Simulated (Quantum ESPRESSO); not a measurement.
# Complex bands of NaCaF3 (cubic perovskite type) under compression and tension, part 2 of 4

Wanted: energy, gap and decay constants of NaCaF3 (cubic perovskite type) over a range of lattice constants.

Quantum ESPRESSO 7.5; plane-wave DFT, PBE, GBRV ultrasoft pseudopotentials.

So far: Starting point; Self-consistent run, a = 4.133 Å.

The structure was built from a prototype and need not be the compound's stable phase.

## Step 3: Complex band structure, a = 4.133 Å

Level of this step: complex band structure by pwcond; plane-wave DFT, PBE, GBRV ultrasoft pseudopotentials (Quantum ESPRESSO).

ikind = 0 solves one period of the crystal for all kz, real and complex, at each energy and k across. ewind and epsproj trim the two-dimensional plane-wave basis; nz1 sets the subslabs.

The input, a0.cbs.in:

```
&inputcond
  outdir = './out'
  prefixl = 'a0.scf'
  band_file = 'a0.cbs'
  ikind = 0
  ewind = 4.0
  epsproj = 1e-05
  nz1 = 7
  energy0 = 9.45
  denergy = -0.35
/
3
  0.00000000 0.00000000 1.00000000
  0.50000000 0.00000000 1.00000000
  0.50000000 0.50000000 1.00000000
31
```

Launch:

```bash
> OMP_NUM_THREADS=1 mpirun -n 2 pwcond.x -in a0.cbs.in > a0.cbs.out
```

Log:

```text
[banner, memory and clock lines left out]
Program PWCOND v.7.5 starts

          URL

     ./out/a0.scf.save/

     IMPORTANT: XC functional enforced from input :
     Exchange-correlation= PBE
                           (   1   4   3   4   0   0   0)
     Any further DFT definition will be discarded
     Please, verify this is what you really want

     Reading collected, re-writing distributed wavefunctions

===== INPUT FILE containing the left lead =====

     GEOMETRY:

     lattice parameter (alat)  =       7.8102  a.u.
     the volume                =     476.4231 (a.u.)^3
     the cross section         =      60.9998 (a.u.)^2
     l of the unit cell        =       1.0000 (alat)
     number of atoms/cell      =            5
     number of atomic types    =            3

     crystal axes: (cart. coord. in units of alat)
               a(1) = (  1.0000  0.0000  0.0000 )
               a(2) = (  0.0000  1.0000  0.0000 )
               a(3) = (  0.0000  0.0000  1.0000 )

   Cartesian axes

     site n.     atom                  positions (alat units)
          1        Na     tau(  1)=(  0.0000  0.0000  1.0000  )
          2        F      tau(  2)=(  0.5000  0.5000  1.0000  )
          3        Ca     tau(  3)=(  0.5000  0.5000  0.5000  )
          4        F      tau(  4)=(  0.5000  0.0000  0.5000  )
          5        F      tau(  5)=(  0.0000  0.5000  0.5000  )

     nr1s                      =           32
     nr2s                      =           32
     nr3s                      =           32
     nr1sx                     =           32
     nr2sx                     =           32
     nr3sx                     =           32
     nr1                       =           36
     nr2                       =           36
     nr3                       =           36
     nr1x                      =           36
     nr2x                      =           36
     nr3x                      =           36

 _______________________________
  Radii of nonlocal spheres:

     type       ibeta     ang. mom.          radius (alat units)
       Na         1         0                    0.2584
       Na         2         0                    0.2584
       Na         3         1                    0.2584
       Na         4         1                    0.2584
       Na         5         2                    0.2584
       F          1         0                    0.1808
       F          2         0                    0.1808
       F          3         1                    0.1808
       F          4         1                    0.1808
       Ca         1         0                    0.2576
       Ca         2         0                    0.2576
       Ca         3         1                    0.2576
       Ca         4         1                    0.2576
       Ca         5         2                    0.2576
       Ca         6         2                    0.2576
----- General information -----

----- Complex band structure calculation -----

     nrx                       =           32
     nry                       =           32
     nz1                       =            7

     energy0               =         9.4E+00
     denergy               =        -3.5E-01
     nenergy               =         31
     ecut2d                =         4.0E+01
     ewind                 =         4.0E+00
     epsproj               =         1.0E-05

     number of k_|| points=    3
                       cryst. coord.
        k(    1) = (   0.0000000   0.0000000), wk =   0.3333333
        k(    2) = (   0.5000000   0.0000000), wk =   0.3333333
        k(    3) = (   0.5000000   0.5000000), wk =   0.3333333
----- Information about left lead -----

     nocros                   =           21
     noins                    =           34
     norb                     =           76
     norbf                    =           76
     nrz                      =           32

      iorb      type   ibeta   ang. mom.   m       position (alat)
        1        1       1        0        1   taunew(   1)=(  0.0000  0.0000  0.0000)
        2        1       2        0        1   taunew(   2)=(  0.0000  0.0000  0.0000)
        3        1       3        1        1   taunew(   3)=(  0.0000  0.0000  0.0000)
        4        1       3        1        2   taunew(   4)=(  0.0000  0.0000  0.0000)
        5        1       3        1        3   taunew(   5)=(  0.0000  0.0000  0.0000)
        6        1       4        1        1   taunew(   6)=(  0.0000  0.0000  0.0000)
        7        1       4        1        2   taunew(   7)=(  0.0000  0.0000  0.0000)
        8        1       4        1        3   taunew(   8)=(  0.0000  0.0000  0.0000)
        9        1       5        2        1   taunew(   9)=(  0.0000  0.0000  0.0000)
       10        1       5        2        2   taunew(  10)=(  0.0000  0.0000  0.0000)
       11        1       5        2        3   taunew(  11)=(  0.0000  0.0000  0.0000)
       12        1       5        2        4   taunew(  12)=(  0.0000  0.0000  0.0000)
       13        1       5        2        5   taunew(  13)=(  0.0000  0.0000  0.0000)
       14        2       1        0        1   taunew(  14)=(  0.5000  0.5000  0.0000)
       15        2       2        0        1   taunew(  15)=(  0.5000  0.5000  0.0000)
       16        2       3        1        1   taunew(  16)=(  0.5000  0.5000  0.0000)
       17        2       3        1        2   taunew(  17)=(  0.5000  0.5000  0.0000)
       18        2       3        1        3   taunew(  18)=(  0.5000  0.5000  0.0000)
       19        2       4        1        1   taunew(  19)=(  0.5000  0.5000  0.0000)
       20        2       4        1        2   taunew(  20)=(  0.5000  0.5000  0.0000)
       21        2       4        1        3   taunew(  21)=(  0.5000  0.5000  0.0000)
       22        3       1        0        1   taunew(  22)=(  0.5000  0.5000  0.5000)
       23        3       2        0        1   taunew(  23)=(  0.5000  0.5000  0.5000)
       24        3       3        1        1   taunew(  24)=(  0.5000  0.5000  0.5000)
       25        3       3        1        2   taunew(  25)=(  0.5000  0.5000  0.5000)
       26        3       3        1        3   taunew(  26)=(  0.5000  0.5000  0.5000)
       27        3       4        1        1   taunew(  27)=(  0.5000  0.5000  0.5000)
       28        3       4        1        2   taunew(  28)=(  0.5000  0.5000  0.5000)
       29        3       4        1        3   taunew(  29)=(  0.5000  0.5000  0.5000)
       30        3       5        2        1   taunew(  30)=(  0.5000  0.5000  0.5000)
       31        3       5        2        2   taunew(  31)=(  0.5000  0.5000  0.5000)
[...]
45        2       4        1        1   taunew(  45)=(  0.5000  0.0000  0.5000)
       46        2       4        1        2   taunew(  46)=(  0.5000  0.0000  0.5000)
       47        2       4        1        3   taunew(  47)=(  0.5000  0.0000  0.5000)
       48        2       1        0        1   taunew(  48)=(  0.0000  0.5000  0.5000)
       49        2       2        0        1   taunew(  49)=(  0.0000  0.5000  0.5000)
       50        2       3        1        1   taunew(  50)=(  0.0000  0.5000  0.5000)
       51        2       3        1        2   taunew(  51)=(  0.0000  0.5000  0.5000)
       52        2       3        1        3   taunew(  52)=(  0.0000  0.5000  0.5000)
       53        2       4        1        1   taunew(  53)=(  0.0000  0.5000  0.5000)
       54        2       4        1        2   taunew(  54)=(  0.0000  0.5000  0.5000)
       55        2       4        1        3   taunew(  55)=(  0.0000  0.5000  0.5000)
       56        1       1        0        1   taunew(  56)=(  0.0000  0.0000  1.0000)
       57        1       2        0        1   taunew(  57)=(  0.0000  0.0000  1.0000)
       58        1       3        1        1   taunew(  58)=(  0.0000  0.0000  1.0000)
       59        1       3        1        2   taunew(  59)=(  0.0000  0.0000  1.0000)
       60        1       3        1        3   taunew(  60)=(  0.0000  0.0000  1.0000)
       61        1       4        1        1   taunew(  61)=(  0.0000  0.0000  1.0000)
       62        1       4        1        2   taunew(  62)=(  0.0000  0.0000  1.0000)
       63        1       4        1        3   taunew(  63)=(  0.0000  0.0000  1.0000)
       64        1       5        2        1   taunew(  64)=(  0.0000  0.0000  1.0000)
       65        1       5        2        2   taunew(  65)=(  0.0000  0.0000  1.0000)
       66        1       5        2        3   taunew(  66)=(  0.0000  0.0000  1.0000)
       67        1       5        2        4   taunew(  67)=(  0.0000  0.0000  1.0000)
       68        1       5        2        5   taunew(  68)=(  0.0000  0.0000  1.0000)
       69        2       1        0        1   taunew(  69)=(  0.5000  0.5000  1.0000)
       70        2       2        0        1   taunew(  70)=(  0.5000  0.5000  1.0000)
       71        2       3        1        1   taunew(  71)=(  0.5000  0.5000  1.0000)
       72        2       3        1        2   taunew(  72)=(  0.5000  0.5000  1.0000)
       73        2       3        1        3   taunew(  73)=(  0.5000  0.5000  1.0000)
       74        2       4        1        1   taunew(  74)=(  0.5000  0.5000  1.0000)
       75        2       4        1        2   taunew(  75)=(  0.5000  0.5000  1.0000)
       76        2       4        1        3   taunew(  76)=(  0.5000  0.5000  1.0000)
    k slab    z(k)  z(k+1)     crossing(iorb=1,norb)
    1   0.0000 0.0312 0.0312   1111111111111111111110000000000000000000000000000000000000000000000000000000
    2   0.0312 0.0625 0.0312   1111111111111111111110000000000000000000000000000000000000000000000000000000
    3   0.0625 0.0938 0.0312   1111111111111111111110000000000000000000000000000000000000000000000000000000
    4   0.0938 0.1250 0.0312   1111111111111111111110000000000000000000000000000000000000000000000000000000
    5   0.1250 0.1562 0.0312   1111111111111111111110000000000000000000000000000000000000000000000000000000
    6   0.1562 0.1875 0.0312   1111111111111111111110000000000000000000000000000000000000000000000000000000
    7   0.1875 0.2188 0.0312   1111111111111000000000000000000000000000000000000000000000000000000000000000
    8   0.2188 0.2500 0.0312   1111111111111000000001111111111111111110000000000000000000000000000000000000
    9   0.2500 0.2812 0.0312   1111111111111000000001111111111111111110000000000000000000000000000000000000
   10   0.2812 0.3125 0.0312   0000000000000000000001111111111111111110000000000000000000000000000000000000
   11   0.3125 0.3438 0.0312   0000000000000000000001111111111111111111111111111111111000000000000000000000
   12   0.3438 0.3750 0.0312   0000000000000000000001111111111111111111111111111111111000000000000000000000
   13   0.3750 0.4062 0.0312   0000000000000000000001111111111111111111111111111111111000000000000000000000
   14   0.4062 0.4375 0.0312   0000000000000000000001111111111111111111111111111111111000000000000000000000
   15   0.4375 0.4688 0.0312   0000000000000000000001111111111111111111111111111111111000000000000000000000
   16   0.4688 0.5000 0.0312   0000000000000000000001111111111111111111111111111111111000000000000000000000
   17   0.5000 0.5312 0.0312   0000000000000000000001111111111111111111111111111111111000000000000000000000
   18   0.5312 0.5625 0.0312   0000000000000000000001111111111111111111111111111111111000000000000000000000
   19   0.5625 0.5938 0.0312   0000000000000000000001111111111111111111111111111111111000000000000000000000
   20   0.5938 0.6250 0.0312   0000000000000000000001111111111111111111111111111111111000000000000000000000
   21   0.6250 0.6562 0.0312   0000000000000000000001111111111111111111111111111111111000000000000000000000
   22   0.6562 0.6875 0.0312   0000000000000000000001111111111111111111111111111111111000000000000000000000
   23   0.6875 0.7188 0.0312   0000000000000000000001111111111111111110000000000000000000000000000000000000
   24   0.7188 0.7500 0.0312   0000000000000000000001111111111111111110000000000000000111111111111100000000
   25   0.7500 0.7812 0.0312   0000000000000000000001111111111111111110000000000000000111111111111100000000
   26   0.7812 0.8125 0.0312   0000000000000000000000000000000000000000000000000000000111111111111100000000
   27   0.8125 0.8438 0.0312   0000000000000000000000000000000000000000000000000000000111111111111111111111
   28   0.8438 0.8750 0.0312   0000000000000000000000000000000000000000000000000000000111111111111111111111
   29   0.8750 0.9062 0.0312   0000000000000000000000000000000000000000000000000000000111111111111111111111
   30   0.9062 0.9375 0.0312   0000000000000000000000000000000000000000000000000000000111111111111111111111
   31   0.9375 0.9688 0.0312   0000000000000000000000000000000000000000000000000000000111111111111111111111
   32   0.9688 1.0000 0.0312   0000000000000000000000000000000000000000000000000000000111111111111111111111
 ngper, shell number =          193          29
 ngper, n2d =          193         141
---  E-Ef =    9.4500000  k =    0.0000000   0.0000000
---  ie =          1  ik =          1
 Nchannels of the left tip =            1
 Right moving states:
   k1(2pi/a)   k2(2pi/a)   E-Ef (eV)
  -0.3989687  -0.0000000   9.4500000
 Left moving states:
   k1(2pi/a)   k2(2pi/a)   E-Ef (eV)
   0.3989685   0.0000000   9.4500000

---  E-Ef =    9.1000000  k =    0.0000000   0.0000000
---  ie =          2  ik =          1
 Nchannels of the left tip =            1
 Right moving states:
   k1(2pi/a)   k2(2pi/a)   E-Ef (eV)
  -0.4425519  -0.0000000   9.1000000
 Left moving states:
   k1(2pi/a)   k2(2pi/a)   E-Ef (eV)
   0.4425517   0.0000000   9.1000000
[... further energies and points left out ...]
---  E-Ef =   -0.7000000  k =    0.5000000   0.5000000
---  ie =         30  ik =          3
 Nchannels of the left tip =            3
 Right moving states:
   k1(2pi/a)   k2(2pi/a)   E-Ef (eV)
   0.0964653  -0.0000000  -0.7000000
   0.0964653  -0.0000000  -0.7000000
  -0.1970169   0.0000000  -0.7000000
 Left moving states:
   k1(2pi/a)   k2(2pi/a)   E-Ef (eV)
  -0.0964654  -0.0000000  -0.7000000
  -0.0964654  -0.0000000  -0.7000000
   0.1970170   0.0000000  -0.7000000

---  E-Ef =   -1.0500000  k =    0.5000000   0.5000000
---  ie =         31  ik =          3
 Nchannels of the left tip =            3
 Right moving states:
   k1(2pi/a)   k2(2pi/a)   E-Ef (eV)
  -0.0132472   0.0000000  -1.0500000
  -0.0132472   0.0000000  -1.0500000
  -0.2650594   0.0000000  -1.0500000
 Left moving states:
   k1(2pi/a)   k2(2pi/a)   E-Ef (eV)
   0.0132471   0.0000000  -1.0500000
   0.0132471   0.0000000  -1.0500000
   0.2650594   0.0000000  -1.0500000

Note: The following floating-point exceptions are signalling: IEEE_UNDERFLOW_FLAG IEEE_DENORMAL
Note: The following floating-point exceptions are signalling: IEEE_UNDERFLOW_FLAG IEEE_DENORMAL
```

Elapsed: 100 s, on 2 MPI ranks of Intel Xeon Platinum 8488C (Sapphire Rapids), shared host; peak memory 0.17 GiB.

Numbers from this step:

| Quantity | Value |
| --- | --- |
| peak of the smallest κ at (1/2, 0) | 0.525 Å⁻¹ |

K across = (0, 0) in the cell's reciprocal vectors; values within 0.0025 1/Å of each other count once, columns are sorted by size at each energy, a dash where no further value was kept. Table of Im kz of the slowest decaying states by energy, zero at the highest filled level of the SCF mesh:

| energy (eV) | decay 1 (Å⁻¹) | decay 2 (Å⁻¹) | decay 3 (Å⁻¹) |
| --- | --- | --- | --- |
| -1.05 | 0.137 | 0.543 | 0.887 |
| -0.70 | 0.422 | 1.30 | 1.57 |
| -0.35 | 0.508 | 0.511 | 0.525 |
| 0.00 | 0.583 | 0.666 | 1.20 |
| 0.35 | 0.202 | 0.573 | 0.62 |
| 0.70 | 0.275 | 0.642 | 0.657 |
| 1.05 | 0.325 | 0.656 | 0.706 |
| 1.40 | 0.363 | 0.662 | 0.74 |
| 1.75 | 0.391 | 0.663 | 0.763 |
| 2.10 | 0.414 | 0.659 | 0.78 |
| 2.45 | 0.43 | 0.651 | 0.793 |
| 2.80 | 0.441 | 0.641 | 0.801 |
| 3.15 | 0.445 | 0.628 | 0.805 |
| 3.50 | 0.442 | 0.616 | 0.807 |
| 3.85 | 0.429 | 0.605 | 0.806 |
| 4.55 | 0.364 | 0.59 | 0.798 |
| 4.90 | 0.307 | 0.586 | 0.79 |
| 5.25 | 0.22 | 0.584 | 0.781 |
| 5.60 | 0.582 | 0.769 | 0.892 |
| 5.95 | 0.58 | 0.756 | 0.881 |
| 6.30 | 0.577 | 0.74 | 0.868 |
| 6.65 | 0.574 | 0.722 | 0.853 |
| 7.00 | 0.569 | 0.701 | 0.838 |
| 7.35 | 0.564 | 0.677 | 0.82 |
| 7.70 | 0.558 | 0.65 | 0.8 |
| 8.05 | 0.042 | 0.55 | 0.618 |
| 8.40 | 0.073 | 0.541 | 0.581 |
| 8.75 | 0.046 | 0.53 | 0.536 |
| 9.10 | 0.481 | 0.518 | 0.7 |
| 9.45 | 0.407 | 0.503 | 0.667 |

K across = (1/2, 0) in the cell's reciprocal vectors; values within 0.0025 1/Å of each other count once, columns are sorted by size at each energy, a dash where no further value was kept. Table of Im kz of the slowest decaying states by energy, zero at the highest filled level of the SCF mesh:

| energy (eV) | decay 1 (Å⁻¹) | decay 2 (Å⁻¹) | decay 3 (Å⁻¹) |
| --- | --- | --- | --- |
| -1.05 | 0.093 | 0.184 | 0.257 |
| -0.70 | 0.374 | 0.473 | 0.767 |
| -0.35 | 0.581 | 0.942 | 1.14 |
| 0.00 | 0.076 | 0.237 | 0.274 |
| 0.35 | 0.22 | 0.568 | 0.581 |
| 0.70 | 0.291 | 0.668 | 0.776 |
| 1.05 | 0.341 | 0.719 | 0.803 |
| 1.40 | 0.379 | 0.752 | 0.822 |
| 1.75 | 0.41 | 0.776 | 0.835 |
| 2.10 | 0.435 | 0.793 | 0.843 |
| 2.45 | 0.456 | 0.805 | 0.846 |
| 2.80 | 0.473 | 0.813 | 0.847 |
| 3.15 | 0.488 | 0.817 | 0.844 |
| 3.50 | 0.499 | 0.819 | 0.839 |
| 3.85 | 0.509 | 0.818 | 0.831 |
| 4.20 | 0.516 | 0.815 | 0.821 |
| 4.55 | 0.521 | 0.809 | 0.877 |
| 4.90 | 0.524 | 0.795 | 0.802 |
| 5.25 | 0.525 | 0.778 | 0.793 |
| 5.60 | 0.524 | 0.76 | 0.781 |
| 5.95 | 0.519 | 0.74 | 0.768 |
| 6.30 | 0.511 | 0.69 | 0.719 |
| 6.65 | 0.498 | 0.608 | 0.696 |
| 7.00 | 0.479 | 0.524 | 0.674 |
| 7.35 | 0.424 | 0.452 | 0.652 |
| 7.70 | 0.286 | 0.413 | 0.631 |
| 8.05 | 0.358 | 0.612 | 0.634 |
| 8.40 | 0.279 | 0.594 | 0.599 |
| 8.75 | 0.135 | 0.557 | 0.578 |
| 9.10 | 0.506 | 0.561 | 0.677 |
| 9.45 | 0.155 | 0.442 | 0.545 |

K across = (1/2, 1/2) in the cell's reciprocal vectors; values within 0.0025 1/Å of each other count once, columns are sorted by size at each energy, a dash where no further value was kept. The Im kz of the slowest decaying states by energy, zero at the highest filled level of the SCF mesh:

| energy (eV) | decay 1 (Å⁻¹) | decay 2 (Å⁻¹) | decay 3 (Å⁻¹) |
| --- | --- | --- | --- |
| -1.05 | 0.844 | 1.15 | 1.28 |
| -0.70 | 0.893 | 1.22 | 1.23 |
| -0.35 | 0.927 | 1.18 | 1.20 |
| 0.00 | 0.127 | 0.215 | 0.832 |
| 0.35 | 0.239 | 0.528 | 0.969 |
| 0.70 | 0.305 | 0.834 | 0.981 |
| 1.05 | 0.353 | 0.869 | 0.988 |
| 1.40 | 0.39 | 0.894 | 0.993 |
| 1.75 | 0.42 | 0.911 | 0.994 |
| 2.10 | 0.445 | 0.923 | 0.993 |
| 2.45 | 0.467 | 0.931 | 0.99 |
| 2.80 | 0.485 | 0.935 | 0.985 |
| 3.15 | 0.5 | 0.937 | 0.978 |
| 3.50 | 0.512 | 0.936 | 0.969 |
| 3.85 | 0.523 | 0.933 | 0.958 |
| 4.55 | 0.539 | 0.92 | 0.933 |
| 4.90 | 0.545 | 0.911 | 0.918 |
| 5.25 | 0.549 | 0.9 | 1.30 |
| 5.60 | 0.552 | 0.885 | 1.28 |
| 5.95 | 0.554 | 0.866 | 0.871 |
| 6.30 | 0.554 | 0.846 | 0.854 |
| 6.65 | 0.553 | 0.824 | 0.835 |
| 7.00 | 0.55 | 0.802 | 0.814 |
| 7.35 | 0.547 | 0.779 | 0.79 |
| 7.70 | 0.542 | 0.755 | 0.763 |
| 8.05 | 0.535 | 0.732 | 1.16 |
| 8.40 | 0.527 | 0.698 | 0.719 |
| 8.75 | 0.518 | 0.634 | 0.683 |
| 9.10 | 0.36 | 0.506 | 0.557 |
| 9.45 | 0.386 | 0.484 | 0.493 |

(Continued in part 3 of 4.)

[Logs are printed without paths, hosts, clocks, repeated set-up lines and the standing remarks that a program may print on its own settings, such as how far it seeks lower states.]

[Hosts, paths, dates, database ids (printed as entryN), source tags and the programs' standing remarks are cut or masked in the printed files.]

[Maps of the electrostatic potential energy from the unnamed code leave out the sawtooth potential of an applied field or a dipole correction, so their vacuum need not be flat; planar profiles and work functions include it.]
